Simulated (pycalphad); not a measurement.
Effect of Mo content in Ti-Mo

Computed with pycalphad from the COST 507 light-alloy database (1999), at 1 atm. The data set is of 1999 and partly superseded. Amounts are mole fractions of atoms.

```json
[
 {"alloy": "Ti-0.1Mo (at.%)", "liquidus (K)": "1942", "first solid": "bcc", "solidus (K)": "1942", "phases at 1100 K": "hcp 1.00"},
 {"alloy": "Ti-0.21Mo (at.%)", "liquidus (K)": "1942", "first solid": "bcc", "solidus (K)": "1942", "phases at 1100 K": "hcp 0.99, bcc 0.01"},
 {"alloy": "Ti-0.32Mo (at.%)", "liquidus (K)": "1943", "first solid": "bcc", "solidus (K)": "1943", "phases at 1100 K": "hcp 0.94, bcc 0.06"},
 {"alloy": "Ti-0.42Mo (at.%)", "liquidus (K)": "(withheld)", "first solid": "bcc", "solidus (K)": "1943", "phases at 1100 K": "(withheld)"},
 {"alloy": "Ti-0.84Mo (at.%)", "liquidus (K)": "1947", "first solid": "bcc", "solidus (K)": "1945", "phases at 1100 K": "hcp 0.71, bcc 0.29"}
]
```

Question: Fill in the missing entries.

Answer: 
- Ti-0.42Mo (at.%), liquidus (K): 1944
- Ti-0.42Mo (at.%), phases at 1100 K: hcp 0.89, bcc 0.11
